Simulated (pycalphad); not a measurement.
Source of the numbers: pycalphad with the COST 507 light-alloy database (1999); pressure 1 atm. The data set is of 1999 and partly superseded.

Molar enthalpy of Al-2.576Zn-7.81Sn (wt.%) in equilibrium (SER reference):

```tsv
T (K)	H (kJ/mol)	phases
1100	34.54	liquid
1050	32.95	liquid
1000	31.37	liquid
950	29.78	liquid
925	28.99	liquid
900	21.47	fcc + liquid
850	16.38	fcc + liquid
800	14.40	fcc + liquid
750	12.78	fcc + liquid
700	11.23	fcc + liquid
650	9.74	fcc + liquid
600	8.30	fcc + liquid
550	6.89	fcc + liquid
500	5.51	fcc + liquid
475	4.70	fcc + bct (Sn)
450	4.03	fcc + bct (Sn)
400	2.72	fcc + bct (Sn)
350	1.44	fcc + bct (Sn)
```

Cooling from 925 K to 475 K, across the freezing range, releases 24.3 kJ/mol, or 833 J/g. The slope is 32 J/(mol K) in the liquid and 27 J/(mol K) just below the solidus, where it includes any heat of precipitation. Liquidus 918 K, solidus 494 K. Changes were sought between steps of 25 K, so a narrower field can be missed.
